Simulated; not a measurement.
Input:

Input for the program:
```yaml
crystal:
  periodic: [false, false, false]
  atoms:
    - {symbol: F, position_ang: [1.52215281, -0.02449207, 0.02666782]}
    - {symbol: Si, position_ang: [0.00000000, 0.00000000, 0.00000000]}
    - {symbol: F, position_ang: [-0.73994970, 1.33066329, -0.00835788]}
    - {symbol: F, position_ang: [-0.78220311, -1.30617122, -0.01830993]}
basis:
  gaussian:
    orbitals: def2-TZVP
hamiltonian:
  xc: b3lyp
  dispersion: d3bj
total_charge: 1
phonons: {temperatures: {t_min: 298.15, t_max: 298.15, t_step: 100}}
```

Question: Which total energy does the run end on?

Answer: -588.99736 Eh (B3LYP-D3(BJ)/def2-TZVP). The basis has 130 functions.
